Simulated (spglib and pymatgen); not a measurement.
Space group I4/m (No. 87); a = 5.835 Å, b = 5.835 Å, c = 8.444 Å, α = 90.00°, β = 90.00°, γ = 90.00°

| atom | site | symmetry | x | y | z |
|---|---|---|---|---|---|
| Sr | 4d | -4.. | 0.0000 | 0.5000 | 0.2500 |
| Gd | 2a | 4/m.. | 0.0000 | 0.0000 | 0.0000 |
| Ru | 2b | 4/m.. | 0.0000 | 0.0000 | 0.5000 |
| O | 4e | 4.. | 0.0000 | 0.0000 | 0.2656 |
| O | 8h | m.. | 0.2082 | 0.3267 | 0.0000 |

Question: Which lines does a powder of this crystal give with Cu Kα radiation (λ = 1.54184 Å)?

Answer: Simulated powder pattern, Cu Kα, λ = 1.54184 Å (kinematic, ideal powder, no thermal factors, no anomalous dispersion; the 30 strongest lines at most, above 1 %, up to 2θ = 90°):

```
2θ (°)  I/Imax (%)          hkl
------  ----------  -----------
18.48          3.0        (101)
21.04          5.6        (002)
21.54          9.0        (110)
30.29          100        (112)
30.64           55        (200)
35.41          1.3        (103)
36.02          4.0  (121)+(211)
42.84           17        (004)
43.89           29        (220)
47.51          2.3  (123)+(213)
48.43          1.8        (114)
49.15          1.1        (222)
49.39          2.7  (310)+(130)
53.58           23        (204)
54.25           44  (312)+(132)
63.00           18        (224)
63.81          8.1        (400)
67.41          1.9  (314)+(134)
70.73          9.2        (116)
72.25          7.4        (332)
72.44           11  (240)+(420)
79.94          8.4        (404)
87.09           12  (316)+(136)
87.99           13  (244)+(424)
88.53           10  (152)+(512)
```

Coordinates from mp-1079192 of the Materials Project (computed, not measured). By spglib and pymatgen, symprec 0.01 Å.
